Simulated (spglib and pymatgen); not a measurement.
## CeEuB$_{12}$ in P4/mmm

Space group P4/mmm (No. 123); a = 5.8586 Å, b = 5.8586 Å, c = 4.1390 Å, α = 90.00°, β = 90.00°, γ = 90.00°

```
atom  site  symmetry       x       y       z
----  ----  --------  ------  ------  ------
Ce      1c     4/mmm  0.5000  0.5000  0.0000
Eu      1a     4/mmm  0.0000  0.0000  0.0000
B       4i      2mm.  0.0000  0.5000  0.2004
B       8q       m..  0.1497  0.3502  0.5000
```

**Question.** Decompose the zone-centre vibrations into irreducible representations and say which are IR or Raman active.

**Answer.** Point group 4/mmm, 14 atoms in the primitive cell, 42 modes. Γ = 3A1g + 2A2g + 3B1g + 2B2g + 4Eg + A1u + 4A2u + B1u + 2B2u + 8Eu. Acoustic: A2u + Eu. IR active: 3A2u + 7Eu. Raman active: 3A1g + 3B1g + 2B2g + 4Eg. Silent: 2A2g + A1u + B1u + 2B2u. (Labels as in phonopy's character tables, standard setting.)

**Question.** State what symmetry allows for the dielectric, piezoelectric and elastic tensors.

**Answer.** Point group: 4/mmm
Centre of inversion: yes
Chiral (Sohncke) group: no
Spontaneous polarisation: forbidden
Dielectric tensor: 2 independent; non-zero ε11, ε22, ε33
Piezoelectric tensor: all zero
Elastic tensor: 6 independent; non-zero C11, C12, C13, C22, C23, C33, C44, C55, C66

(Cartesian frame: a along x, b in the xy plane; Voigt indices.)

Structure: Materials Project mp-1226734, relaxed with DFT. (spglib and pymatgen; tolerance 0.01 Å.)
